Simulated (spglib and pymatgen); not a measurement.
```yaml
crystal:
  lattice:
    - [19.96275, 0.00000, 0.00000]
    - [0.00000, 3.58569, 0.00000]
    - [0.00000, 0.00000, 5.66253]
  atoms:
    - { symbol: Ir, position: [0.80392, 0.25000, 0.94105] }
    - { symbol: Ir, position: [0.19608, 0.75000, 0.05895] }
    - { symbol: Ir, position: [0.69608, 0.75000, 0.44105] }
    - { symbol: Ir, position: [0.30392, 0.25000, 0.55895] }
    - { symbol: Ir, position: [0.57731, 0.25000, 0.92657] }
    - { symbol: Ir, position: [0.42269, 0.75000, 0.07343] }
    - { symbol: Ir, position: [0.92269, 0.75000, 0.42657] }
    - { symbol: Ir, position: [0.07731, 0.25000, 0.57343] }
    - { symbol: S, position: [0.49137, 0.25000, 0.22293] }
    - { symbol: S, position: [0.50863, 0.75000, 0.77707] }
    - { symbol: S, position: [0.00863, 0.75000, 0.72293] }
    - { symbol: S, position: [0.99137, 0.25000, 0.27707] }
    - { symbol: S, position: [0.26353, 0.25000, 0.17864] }
    - { symbol: S, position: [0.73647, 0.75000, 0.82136] }
    - { symbol: S, position: [0.23647, 0.75000, 0.67864] }
    - { symbol: S, position: [0.76353, 0.25000, 0.32136] }
    - { symbol: S, position: [0.35885, 0.25000, 0.93695] }
    - { symbol: S, position: [0.64115, 0.75000, 0.06305] }
    - { symbol: S, position: [0.14115, 0.75000, 0.43695] }
    - { symbol: S, position: [0.85885, 0.25000, 0.56305] }
    - { symbol: S, position: [0.62343, 0.25000, 0.54605] }
    - { symbol: S, position: [0.37657, 0.75000, 0.45395] }
    - { symbol: S, position: [0.87657, 0.75000, 0.04605] }
    - { symbol: S, position: [0.12343, 0.25000, 0.95395] }
```

Question: Write the same structure as an XYZ file.

Answer: 
```xyz
24
Lattice="19.9627 0.0000 0.0000 0.0000 3.5857 0.0000 0.0000 0.0000 5.6625" Properties=species:S:1:pos:R:3 pbc="T T T"
Ir    16.0485     0.8964     5.3287
Ir     3.9143     2.6893     0.3338
Ir    13.8957     2.6893     2.4975
Ir     6.0671     0.8964     3.1651
Ir    11.5247     0.8964     5.2467
Ir     8.4381     2.6893     0.4158
Ir    18.4194     2.6893     2.4155
Ir     1.5433     0.8964     3.2471
S      9.8091     0.8964     1.2623
S     10.1537     2.6893     4.4002
S      0.1723     2.6893     4.0936
S     19.7905     0.8964     1.5689
S      5.2608     0.8964     1.0116
S     14.7020     2.6893     4.6510
S      4.7206     2.6893     3.8428
S     15.2422     0.8964     1.8197
S      7.1636     0.8964     5.3055
S     12.7991     2.6893     0.3570
S      2.8177     2.6893     2.4742
S     17.1450     0.8964     3.1883
S     12.4454     0.8964     3.0920
S      7.5174     2.6893     2.5705
S     17.4987     2.6893     0.2608
S      2.4640     0.8964     5.4018
```

Structure: Materials Project mp-2833, relaxed with DFT. Analysis: spglib and pymatgen, 0.01 Å.
